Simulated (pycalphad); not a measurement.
## Freezing of Zr-Al alloys with rising Al

Source of the numbers: pycalphad with the COST 507 light-alloy database (1999); pressure 1 atm. The database dates from 1999; later assessments differ in places, in temperatures and in the compounds included. Amounts are mole fractions of atoms.

Scheil-Gulliver runs (no diffusion in the solid, steps of 4 K) beside full equilibrium.

```csv
alloy,liquidus (°C),"Scheil, half solid (°C)","Scheil, 80 % solid (°C)","Scheil, invariant end (°C)",liquid left at that end,equilibrium solidus (°C)
Zr-6.11Al (at.%),1778,1727,1606,1376,0.04,1646
Zr-8.14Al (at.%),1751,1680,1536,1376,0.06,1603
Zr-12.21Al (at.%),…,…,…,1376,…,…
```

Fill in the missing entries.


- Zr-12.21Al (at.%), liquidus (°C): 1690
- Zr-12.21Al (at.%), Scheil, half solid (°C): 1587
- Zr-12.21Al (at.%), Scheil, 80 % solid (°C): 1444
- Zr-12.21Al (at.%), liquid left at that end: 0.11
- Zr-12.21Al (at.%), equilibrium solidus (°C): 1533
